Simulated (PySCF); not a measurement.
Gas-phase reaction: 4 BHF₂ → 2 BH₂F + 2 B + 3 F₂

Energies from PySCF (xtb for GFN2), thermal terms from the rigid-rotor harmonic-oscillator model, ideal gas at 1 bar. † marks an energy on the PBE0/def2-TZVP geometry and frequencies; other levels use their own. MP2 freezes the core. Open shells (unrestricted): B (multiplicity 2); the rest are closed-shell singlets. GFN2 has no spin-polarisation term. Spin-orbit splitting is ignored; it lowers the true energy and changes the entropy of B. BH₂F: computed as isolated molecules; such fragments, hydroxides, amides, oligomers or adducts are transient or little studied in the gas. MP2 isn't extrapolated to the basis-set limit.

MP2/def2-SVP† gives ΔH°(298 K) = 3607 kJ.

Question: What do GFN2-xTB, ωB97X-V/def2-TZVP†, BLYP/def2-TZVP† give?

Answer: GFN2-xTB: 3397 kJ; ωB97X-V/def2-TZVP†: 3452 kJ; BLYP/def2-TZVP†: 3347 kJ. For scale, ΔH°(298 K) is 3607 kJ at this level, 3481 kJ at ωB97M-V/def2-TZVP†, and runs from 3347 to 3640 kJ over the 20 levels computed.
